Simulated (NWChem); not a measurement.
# C2H5FOSi; SMILES O=C[C@H](F)[SiH3]

```xyz
10

O      0.8123     1.9885    -0.0389
C     -0.2010     1.3851     0.1877
C     -0.5136     0.0285    -0.3818
F     -1.7397    -0.3977     0.0856
Si     0.8266    -1.2780     0.0589
H     -1.0074     1.7782     0.8617
H     -0.5582     0.1235    -1.4839
H      0.3489    -2.5959    -0.4469
H      0.9783    -1.3235     1.5413
H      2.1116    -0.8996    -0.5911
```
Atoms are numbered in this order, from 1.

Results from NWChem. Pople sets run with spherical d functions. Medium grid unless said otherwise, to which SCAN and Minnesota functionals are sensitive. Geometry: optimised at PBE0/def2-SVP. B3LYP is NWChem's, with the RPA form of VWN correlation. Total energies of different functionals are on different scales.

```json
[
 {"level": "B3LYP/6-31G*", "energy (Ha)": "-543.7355", "highest occupied level (eV)": "-7.29", "orbital gap (eV)": "6.22", "dipole (D)": "1.24"},
 {"level": "PBE/6-31G*", "energy (Ha)": "-543.2825", "highest occupied level (eV)": "-5.90", "orbital gap (eV)": "3.93", "dipole (D)": "1.21"},
 {"level": "PW6B95/6-31G*", "energy (Ha)": "-544.2612", "highest occupied level (eV)": "-7.73", "orbital gap (eV)": "6.97", "dipole (D)": "1.24"},
 {"level": "revPBE/6-31G*", "energy (Ha)": "-543.5734", "highest occupied level (eV)": "-5.85", "orbital gap (eV)": "3.97", "dipole (D)": "1.21"},
 {"level": "MN15-L/6-31G*", "energy (Ha)": "-543.4172", "highest occupied level (eV)": "-6.64", "orbital gap (eV)": "5.11", "dipole (D)": "1.26"},
 {"level": "CAM-B3LYP/6-31G*", "energy (Ha)": "-543.6239", "highest occupied level (eV)": "-8.98", "orbital gap (eV)": "9.44", "dipole (D)": "1.25"},
 {"level": "r2SCAN/6-31G*", "energy (Ha)": "-543.5585", "highest occupied level (eV)": "-6.31", "orbital gap (eV)": "4.48", "dipole (D)": "1.28"},
 {"level": "HCTH/407/6-31G*", "energy (Ha)": "-543.6963", "highest occupied level (eV)": "-6.12", "orbital gap (eV)": "4.02", "dipole (D)": "1.22"},
 {"level": "BP86/6-31G*", "energy (Ha)": "-543.7376", "highest occupied level (eV)": "-6.03", "orbital gap (eV)": "3.95", "dipole (D)": "1.23"}
]
```
